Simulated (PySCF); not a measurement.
Series: H2E=E'H2. Gas-phase values, no solvent. One relaxed conformer stands for each flexible species; it need not be the lowest. Strings in code marks are SMILES.

The LUMO from two functionals at the same geometries (CAM-B3LYP-D3(BJ)/def2-TZVP), both in PySCF: PBE-D3(BJ)/def2-TZVP and TPSSh-D3(BJ)/def2-TZVP. 

```csv
species,TPSSh-D3(BJ)/def2-TZVP (eV)
`C=[SiH2]`,-1.56
`[SiH2]=[SiH2]`,-2.14
`[AlH2][NH2]`,-0.90
`[CH2]=[SnH2]`,-1.89
```

Task: What does PBE-D3(BJ)/def2-TZVP give for each?

Result: 
- `C=[SiH2]`: -2.05
- `[SiH2]=[SiH2]`: -2.55
- `[AlH2][NH2]`: -1.37
- `[CH2]=[SnH2]`: -2.30
Over these rows, drawn at random from the members with no instability flagged (it was tested for open shells, ions and some series alone), PBE minus TPSSh-D3(BJ): mean -0.45 eV, from -0.49 eV to -0.40 eV.
